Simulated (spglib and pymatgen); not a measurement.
```cif
data_Co2Si6Sm2
_chemical_formula_sum 'Sm2 Co2 Si6'
_space_group_name_H-M_alt 'I4mm'
_space_group_IT_number 107
_space_group_name_Hall 'I 4 -2'
_cell_length_a 4.08211
_cell_length_b 4.08211
_cell_length_c 9.53843
_cell_angle_alpha 90.000
_cell_angle_beta 90.000
_cell_angle_gamma 90.000
loop_
_atom_site_label
_atom_site_type_symbol
_atom_site_symmetry_multiplicity
_atom_site_Wyckoff_symbol
_atom_site_fract_x
_atom_site_fract_y
_atom_site_fract_z
_atom_site_occupancy
Sm1 Sm 2 a 0.00000 0.00000 0.00406 1
Co1 Co 2 a 0.00000 0.00000 0.66096 1
Si1 Si 4 b 0.00000 0.50000 0.26119 1
Si2 Si 2 a 0.00000 0.00000 0.42759 1
```

**Question.** What layers does a cut along (101) meet, and what is the surface unit cell?

**Answer.** Surface mesh 4.082 Å × 5.575 Å, angle 111.5°, area 21.18 Å². The stacking repeats (up to a lateral shift) every 3.753 Å. Layers (atoms within 0.1 Å grouped), per mesh:

```
layer  height (Å)  atoms  gap to next (Å)
-----  ----------  -----  ---------------
1            0.00     Si             0.62
2            0.62     Si             0.88
3            1.50     Co             0.38
4            1.88     Si             0.91
5            2.79     Sm             0.96
```

Coordinates from mp-972659 of the Materials Project (computed, not measured). Worked out with spglib and pymatgen to 0.01 Å.
